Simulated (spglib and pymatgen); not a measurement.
Space group Pnma (No. 62); a = 12.640 Å, b = 9.233 Å, c = 8.237 Å, α = 90.00°, β = 90.00°, γ = 90.00°

```csv
atom,site,symmetry,x,y,z
Pr,4c,.m.,0.2040,0.7500,0.3498
Pr,4c,.m.,0.1974,0.2500,0.3774
Pr,4c,.m.,0.0026,0.2500,0.9576
Pr,8d,1,0.4371,0.0343,0.1834
Co,4c,.m.,0.0099,0.2500,0.5627
Sb,8d,1,0.1727,0.0066,0.0777
```

Task: Expand the sites to the full conventional cell.

Result: 32 atoms, in fractional coordinates:

| atom | x | y | z |
|---|---|---|---|
| Pr | 0.2040 | 0.7500 | 0.3498 |
| Pr | 0.2960 | 0.2500 | 0.8498 |
| Pr | 0.7040 | 0.7500 | 0.1502 |
| Pr | 0.7960 | 0.2500 | 0.6502 |
| Pr | 0.1974 | 0.2500 | 0.3774 |
| Pr | 0.3026 | 0.7500 | 0.8774 |
| Pr | 0.6974 | 0.2500 | 0.1226 |
| Pr | 0.8026 | 0.7500 | 0.6226 |
| Pr | 0.0026 | 0.2500 | 0.9576 |
| Pr | 0.4974 | 0.7500 | 0.4576 |
| Pr | 0.5026 | 0.2500 | 0.5424 |
| Pr | 0.9974 | 0.7500 | 0.0424 |
| Pr | 0.0629 | 0.5343 | 0.6834 |
| Pr | 0.0629 | 0.9657 | 0.6834 |
| Pr | 0.4371 | 0.0343 | 0.1834 |
| Pr | 0.4371 | 0.4657 | 0.1834 |
| Pr | 0.5629 | 0.5343 | 0.8166 |
| Pr | 0.5629 | 0.9657 | 0.8166 |
| Pr | 0.9371 | 0.0343 | 0.3166 |
| Pr | 0.9371 | 0.4657 | 0.3166 |
| Co | 0.0099 | 0.2500 | 0.5627 |
| Co | 0.4901 | 0.7500 | 0.0627 |
| Co | 0.5099 | 0.2500 | 0.9373 |
| Co | 0.9901 | 0.7500 | 0.4373 |
| Sb | 0.1727 | 0.0066 | 0.0777 |
| Sb | 0.1727 | 0.4934 | 0.0777 |
| Sb | 0.3273 | 0.5066 | 0.5777 |
| Sb | 0.3273 | 0.9934 | 0.5777 |
| Sb | 0.6727 | 0.0066 | 0.4223 |
| Sb | 0.6727 | 0.4934 | 0.4223 |
| Sb | 0.8273 | 0.5066 | 0.9223 |
| Sb | 0.8273 | 0.9934 | 0.9223 |

Coordinates from mp-1209631 of the Materials Project (computed, not measured). Analysis: spglib and pymatgen, 0.01 Å.
